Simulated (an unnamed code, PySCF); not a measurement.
Process, species as SMILES: CCC=O -> [CH2]C + [CH]=O (the C-C bond at the site shown breaks; other sites are not compared here)
Each molecule is optimised on its own at B3LYP-D3(BJ)/def2-TZVP (unnamed code), one conformer each, not searched for the lowest.

Quantity: bond dissociation energy (0 K, with B3LYP-D3(BJ) harmonic zero-point energies from PySCF), in kcal/mol. Valence correlation only, unless marked. UHF or UKS for open shells. No spin-orbit coupling. Non-relativistic. Basis-set limits of correlation are two-point, X^-3; Hartree-Fock from the larger set. [CCSD(T)-MP2]/basis is that difference in the basis named.

```tsv
level	program	bond dissociation energy (kcal/mol)	minus last row
HF/def2-TZVPD	PySCF	56.7	-25.6
HF-D4/def2-TZVPD	PySCF + dftd4	61.9	-20.4
SVWN5/def2-TZVPD	unnamed code	95.8	13.5
PBE-D4/def2-TZVPD	unnamed code + dftd4	80.0	-2.3
BLYP-D3(BJ)/def2-TZVPD	unnamed code + dftd3	74.7	-7.6
revPBE-D3(BJ)/def2-TZVPD	unnamed code + dftd3	76.5	-5.8
PBE0/def2-TZVP	unnamed code	79.1	-3.2
BHLYP-D3(BJ)/def2-TZVPD	unnamed code + dftd3	76.9	-5.4
B2PLYP-D4/def2-TZVPD	unnamed code + dftd4	78.3	-4.0
RPA@PBE/cc-pVTZ	unnamed code	76.5	-5.8
SCS-MP2/aug-cc-pVTZ	unnamed code	84.0	1.7
SCS-MP2/cc-pVTZ	unnamed code	83.4	1.1
CCSD/STO-3G	unnamed code	85.0	2.7
RI-MP2/CBS(cc-pVTZ,cc-pVQZ)+[CCSD(T)-MP2]/cc-pVTZ	unnamed code	82.6	0.3
RI-MP2/CBS(aug-cc-pVTZ,aug-cc-pVQZ)+[CCSD(T)-MP2]/aug-cc-pVTZ	unnamed code	82.3	0.0
```
